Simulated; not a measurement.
Potential energy curve for SiH (cation, charge +1), singlet.

- CASSCF(4,5)/cc-pVDZ
- RCCSD = CCSD on RHF/cc-pVDZ, frozen core

The active space was taken from AVAS on the full valence shells. The lowest solution found at each distance is kept, so the active orbitals can change their character along the curve. Natural occupation numbers of the active orbitals and the T1 diagnostic of RCCSD:

```json
[
 {"R / Å": "1.21", "occupations": "1.99 1.88 0.06 0.06 0.01", "T1": "0.010"},
 {"R / Å": "1.31", "occupations": "1.99 1.88 0.06 0.06 0.01", "T1": "0.010"},
 {"R / Å": "1.36", "occupations": "1.99 1.88 0.06 0.06 0.02", "T1": "0.011"},
 {"R / Å": "1.43", "occupations": "1.98 1.88 0.06 0.06 0.02", "T1": "0.011"},
 {"R / Å": "1.47", "occupations": "1.98 1.88 0.06 0.06 0.02", "T1": "0.011"},
 {"R / Å": "1.52", "occupations": "1.98 1.89 0.06 0.06 0.02", "T1": "0.011"},
 {"R / Å": "1.57", "occupations": "1.98 1.89 0.05 0.05 0.03", "T1": "0.012"},
 {"R / Å": "1.63", "occupations": "1.97 1.89 0.05 0.05 0.03", "T1": "0.012"},
 {"R / Å": "1.65", "occupations": "1.97 1.89 0.05 0.05 0.03", "T1": "0.013"},
 {"R / Å": "1.80", "occupations": "1.96 1.89 0.05 0.05 0.05", "T1": "0.014"},
 {"R / Å": "1.87", "occupations": "1.95 1.88 0.06 0.05 0.05", "T1": "0.016"},
 {"R / Å": "2.06", "occupations": "1.94 1.87 0.09 0.05 0.05", "T1": "0.020"},
 {"R / Å": "2.27", "occupations": "1.93 1.83 0.15 0.05 0.05", "T1": "0.025"},
 {"R / Å": "2.51", "occupations": "1.92 1.74 0.25 0.04 0.04", "T1": "0.031"},
 {"R / Å": "2.72", "occupations": "1.92 1.64 0.35 0.04 0.04", "T1": "—"},
 {"R / Å": "3.06", "occupations": "1.93 1.47 0.52 0.04 0.04", "T1": "—"},
 {"R / Å": "3.32", "occupations": "1.93 1.35 0.65 0.04 0.04", "T1": "—"}
]
```

A dash means that the run gave no value there, or that the column was ended at a point which the program doubted or which failed a test of continuity chosen for this set; such a test can also cut sound points.

The T1 diagnostic of CCSD on the restricted reference of RCCSD exceeds 0.045 at 3.06 to 6.02 Å.
